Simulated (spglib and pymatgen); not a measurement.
Film: BaGe3Rh, I4mm (No. 107), a = b = 4.5506 Å, c = 10.3015 Å, α = β = γ = 90.00°.

Substrate: CaF2, Fm-3m (No. 225), a = b = c = 5.5160 Å, α = β = γ = 90.00°; face (111).

### Question
How well do low-index faces of BaGe3Rh match CaF2 (111)? Give a small common cell within about 3 % in length and 1 % in angle.

### Answer
Several could match; the one computed here: lattice matching after Zur and McGill, cells up to 250 Å², about 3 % in length and 1 % in angle, strain as put on the film; geometry alone, chemistry at the interface ignored.

```json
[
 {"film face": "(001)", "film meshes": "11", "substrate meshes": "18", "area (Å²)": "237.2", "side 1 (Å)": "10.32", "side 2 (Å)": "23.40", "angle (°)": "79.1", "strain 1 (%)": "+1.4", "strain 2 (%)": "+2.9"},
 {"film face": "(100)", "film meshes": "4", "substrate meshes": "14", "area (Å²)": "184.5", "side 1 (Å)": "10.32", "side 2 (Å)": "17.87", "angle (°)": "90.0", "strain 1 (%)": "+0.2", "strain 2 (%)": "-1.8"},
 {"film face": "(110)", "film meshes": "none", "substrate meshes": "–", "area (Å²)": "–", "side 1 (Å)": "–", "side 2 (Å)": "–", "angle (°)": "–", "strain 1 (%)": "–", "strain 2 (%)": "–"},
 {"film face": "(101)", "film meshes": "9", "substrate meshes": "18", "area (Å²)": "237.2", "side 1 (Å)": "14.06", "side 2 (Å)": "17.00", "angle (°)": "82.7", "strain 1 (%)": "+3.0", "strain 2 (%)": "-0.3"}
]
```

CaF2: The structure is the DFT-relaxed one (GGA, GGA+U or r2SCAN) of Materials Project entry mp-2741.

Coordinates from mp-1070247 of the Materials Project (computed, not measured). By spglib and pymatgen, symprec 0.01 Å.
